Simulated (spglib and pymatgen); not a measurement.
```cif
data_Ho2O12Sr4Ta2
_chemical_formula_sum 'Sr4 Ho2 Ta2 O12'
_space_group_name_H-M_alt 'P21/c'
_space_group_IT_number 14
_space_group_name_Hall '-P 2ybc'
_cell_length_a 5.82493
_cell_length_b 5.95155
_cell_length_c 10.13558
_cell_angle_alpha 90.000
_cell_angle_beta 124.945
_cell_angle_gamma 90.000
loop_
_atom_site_label
_atom_site_type_symbol
_atom_site_symmetry_multiplicity
_atom_site_Wyckoff_symbol
_atom_site_fract_x
_atom_site_fract_y
_atom_site_fract_z
_atom_site_occupancy
Sr1 Sr 4 e 0.24149 0.45818 0.25202 1
Ho1 Ho 2 d 0.50000 0.00000 0.50000 1
Ta1 Ta 2 a 0.00000 0.00000 0.00000 1
O1 O 4 e 0.31504 0.02545 0.23545 1
O2 O 4 e 0.15067 0.22633 0.45425 1
O3 O 4 e 0.76389 0.19756 0.03929 1
```

With the formal charges Sr +2, Ho +3, Ta +5, O -2, give the electrostatic site potentials and the Ewald energy per formula unit.

Ewald energy -351.97 eV per Sr2HoTaO6 (-33960 kJ/mol). Potentials: Sr (4e) -19.78 V, Ho (2d) -32.23 V, Ta (2a) -50.98 V, O (4e at 0.315, 0.025, 0.235) 22.84 V, O (4e at 0.151, 0.226, 0.454) 22.66 V, O (4e at 0.764, 0.198, 0.039) 22.81 V (zero of potential: the cell average). This is the point-charge term alone, without repulsion, polarisation or covalency.

Structure: Materials Project mp-1189408, relaxed with DFT. Worked out with spglib and pymatgen to 0.01 Å.
